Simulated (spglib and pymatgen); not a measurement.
```cif
data_Cu4K4S16Tb8
_chemical_formula_sum 'K4 Tb8 Cu4 S16'
_space_group_name_H-M_alt 'Cmcm'
_space_group_IT_number 63
_space_group_name_Hall '-C 2c 2'
_cell_length_a 3.97219
_cell_length_b 13.57833
_cell_length_c 13.77139
_cell_angle_alpha 90.000
_cell_angle_beta 90.000
_cell_angle_gamma 90.000
loop_
_space_group_symop_operation_xyz
  'x, y, z'
  '-x, -y, -z'
  '-x, -y, z+1/2'
  'x, y, -z+1/2'
  'x, -y, -z'
  '-x, y, z'
  '-x, y, -z+1/2'
  'x, -y, z+1/2'
  'x+1/2, y+1/2, z'
  '-x+1/2, -y+1/2, -z'
  '-x+1/2, -y+1/2, z+1/2'
  'x+1/2, y+1/2, -z+1/2'
  'x+1/2, -y+1/2, -z'
  '-x+1/2, y+1/2, z'
  '-x+1/2, y+1/2, -z+1/2'
  'x+1/2, -y+1/2, z+1/2'
loop_
_atom_site_label
_atom_site_type_symbol
_atom_site_symmetry_multiplicity
_atom_site_Wyckoff_symbol
_atom_site_fract_x
_atom_site_fract_y
_atom_site_fract_z
_atom_site_occupancy
K1 K 4 c 0.00000 0.10921 0.25000 1
Tb1 Tb 8 f 0.00000 0.36573 0.06311 1
Cu1 Cu 4 c 0.00000 0.16256 0.75000 1
S1 S 4 a 0.00000 0.00000 0.00000 1
S2 S 8 f 0.00000 0.73736 0.11149 1
S3 S 4 c 0.00000 0.43091 0.25000 1
```

Do the factor-group analysis of the Γ-point phonons.

Point group mmm, 16 atoms in the primitive cell, 48 modes. Γ = 7Ag + 5B1g + 2B2g + 7B3g + 3Au + 9B1u + 9B2u + 6B3u. Acoustic: B1u + B2u + B3u. IR active: 8B1u + 8B2u + 5B3u. Raman active: 7Ag + 5B1g + 2B2g + 7B3g. Silent: 3Au. (Labels as in phonopy's character tables, standard setting.)

The structure is the DFT-relaxed one (GGA, GGA+U or r2SCAN) of Materials Project entry mp-11605. (spglib and pymatgen; tolerance 0.01 Å.)
